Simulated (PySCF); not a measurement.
Gas-phase reaction: 3 GaOH + GaH₃ = 3 GaH + Ga(OH)₃

Method: PySCF energies plus ideal-gas RRHO corrections (1 bar). † marks an energy on the PBE0/def2-TZVP geometry and frequencies. CCSD(T) freezes the core. All species are closed-shell singlets. B3LYP is the form with VWN-RPA correlation. Ga: all electrons, no relativistic terms. GaOH, GaH₃, GaH, Ga(OH)₃: computed as isolated molecules; such fragments, hydroxides, amides, oligomers or adducts are transient or little studied in the gas. CCSD(T) isn't extrapolated to the basis-set limit; its ΔH°(298 K) is 191.9 kJ in def2-SVP and 203.0 kJ in def2-TZVPP. The harmonic model lacks anharmonicity and excited electronic states, which grow with temperature; levels with a mode under 35 cm⁻¹ are left out.

ΔH° and ΔS° at 298 K: B3LYP/def2-TZVP† 226 kJ, -45 J/K; CCSD(T)/def2-SVP† 192 kJ, -45 J/K; CCSD(T)/def2-TZVPP† 203 kJ, -45 J/K; HF/def2-TZVP† 179 kJ, -45 J/K.

**Question.** With the heat capacities included, give log10 K (1 bar) at 600, 1200, 1600, 1800, 2000 K from B3LYP/def2-TZVP†, CCSD(T)/def2-SVP†, CCSD(T)/def2-TZVPP†, HF/def2-TZVP†.

**Answer.** 
```tsv
T (K)	B3LYP/def2-TZVP†	CCSD(T)/def2-SVP†	CCSD(T)/def2-TZVPP†	HF/def2-TZVP†
600	-21.9	-18.9	-19.9	-17.8
1200	-11.8	-10.3	-10.8	-9.7
1600	-9.1	-8.0	-8.4	-7.6
1800	-8.3	-7.3	-7.6	-6.9
2000	-7.5	-6.6	-6.9	-6.3
```
